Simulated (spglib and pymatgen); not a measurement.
```
CELL_PARAMETERS angstrom
      4.89405    -5.31562     0.00000
      4.89405     5.31562     0.00000
     -1.08296     0.00000    19.30007
ATOMIC_POSITIONS crystal
  Rb 0.21950 0.71590 0.52570
  Rb 0.78050 0.28410 0.47430
  Rb 0.28410 0.78050 0.97430
  Rb 0.71590 0.21950 0.02570
  Rb 0.43370 0.24690 0.67930
  Rb 0.56630 0.75310 0.32070
  Rb 0.75310 0.56630 0.82070
  Rb 0.24690 0.43370 0.17930
  P  0.74540 0.73020 0.61800
  P  0.25460 0.26980 0.38200
  P  0.26980 0.25460 0.88200
  P  0.73020 0.74540 0.11800
  Se 0.04520 0.01020 0.35250
  Se 0.95480 0.98980 0.64750
  Se 0.98980 0.95480 0.14750
  Se 0.01020 0.04520 0.85250
  Se 0.48060 0.87820 0.14150
  Se 0.51940 0.12180 0.85850
  Se 0.12180 0.51940 0.35850
  Se 0.87820 0.48060 0.64150
  Se 0.49950 0.75490 0.67690
  Se 0.50050 0.24510 0.32310
  Se 0.24510 0.50050 0.82310
  Se 0.75490 0.49950 0.17690
  Se 0.72300 0.78680 0.50800
  Se 0.27700 0.21320 0.49200
  Se 0.21320 0.27700 0.99200
  Se 0.78680 0.72300 0.00800
  Se 0.10080 0.89920 0.75000
  Se 0.89920 0.10080 0.25000
```

Task: Reduce this cell to its standard setting and name the space group.

Result: Monoclinic, point group 2/m, Pearson symbol mS60; the primitive cell holds 30 atoms. Sites, in one of the equivalent choices of origin:

Space group C2/c (No. 15); a = 9.7881 Å, b = 10.6312 Å, c = 19.3304 Å, α = γ = 90.00°, β = 93.21°

```tsv
atom	site	symmetry	x	y	z
Rb	8f	1	0.0323	0.2518	0.4743
Rb	8f	1	0.3403	0.0934	0.1793
P	8f	1	0.2622	0.0076	0.3820
Se	8f	1	0.0277	0.0175	0.8525
Se	8f	1	0.3206	0.1988	0.3585
Se	8f	1	0.1272	0.3723	0.1769
Se	8f	1	0.2549	0.4681	0.0080
Se	4e	2	0.0000	0.1008	0.2500
```

Structure: Materials Project mp-569862, relaxed with DFT. By spglib and pymatgen, symprec 0.01 Å.
